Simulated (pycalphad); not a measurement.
Computed with pycalphad from the COST 507 light-alloy database (1999), at 1 atm. These are 1990s assessments: newer ones move some temperatures and phases. Phase fractions are per mole of atoms. Kinetics are ignored, which matters at the lower temperatures.

**Question.** Give the equilibrium state of Al-9.2Cu-5.12Mg (at.%) at 380 K.

**Answer.** fcc, fraction 0.673, with 0.01 Cu, 0.04 Mg at.%; SPHASE, fraction 0.204, with 25.0 Cu, 25.0 Mg at.%; ALCU_THETA, fraction 0.123, with 33.3 Cu, no Mg at.%.

**Question.** Give the equilibrium state of Al-9.2Cu-5.12Mg (at.%) at 800 K.

**Answer.** liquid, fraction 0.548, with 15.0 Cu, 7.6 Mg at.%; fcc, fraction 0.452, with 2.2 Cu, 2.1 Mg at.%.

Database names, with the compositions (at.%) that they take in these runs: ALCU_THETA: Al 67 Cu 32; SPHASE: Al 50 Cu 25 Mg 25. An entry "none" or "no" means that the model of the phase leaves that element out.
